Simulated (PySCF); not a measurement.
Gas-phase reaction: Zn(OH)2 + 2 H → Zn + 2 H2O

Energies from PySCF (xtb for GFN2), thermal terms from the rigid-rotor harmonic-oscillator model, ideal gas at 1 bar. † marks an energy on the PBE0/def2-TZVP geometry and frequencies; other levels use their own. MP2 and CCSD(T) freeze the core. 6-31G* has spherical d functions here. Open shells (unrestricted): H (multiplicity 2); the rest are closed-shell singlets. GFN2 has no spin-polarisation term. B3LYP is the form with VWN-RPA correlation. Zn: all electrons, no relativistic terms. Zn(OH)2: computed as isolated molecules; such fragments, hydroxides, amides, oligomers or adducts are transient or little studied in the gas. MP2 isn't extrapolated to the basis-set limit. CCSD(T) isn't extrapolated to the basis-set limit. Warning, point group unlike the PBE0 one: Zn(OH)2 (GFN2-xTB).

```
level                ΔH°(298 K), kJ
-------------------  --------------
B3LYP/6-31G*             (withheld)
CCSD(T)/def2-SVP†        (withheld)
CCSD(T)/def2-TZVPP†            -393
GFN2-xTB                       -478
HF/def2-TZVP†            (withheld)
MP2/def2-SVP†                  -331
PBE/def2-SVP                   -343
ωB97M-V/def2-TZVP†       (withheld)
ωB97X-V/def2-TZVP†             -361
```

**Question.** Fill in the missing entries.

**Answer.** 
- B3LYP/6-31G*, ΔH°(298 K), kJ: -268
- CCSD(T)/def2-SVP†, ΔH°(298 K), kJ: -385
- HF/def2-TZVP†, ΔH°(298 K), kJ: -320
- ωB97M-V/def2-TZVP†, ΔH°(298 K), kJ: -384
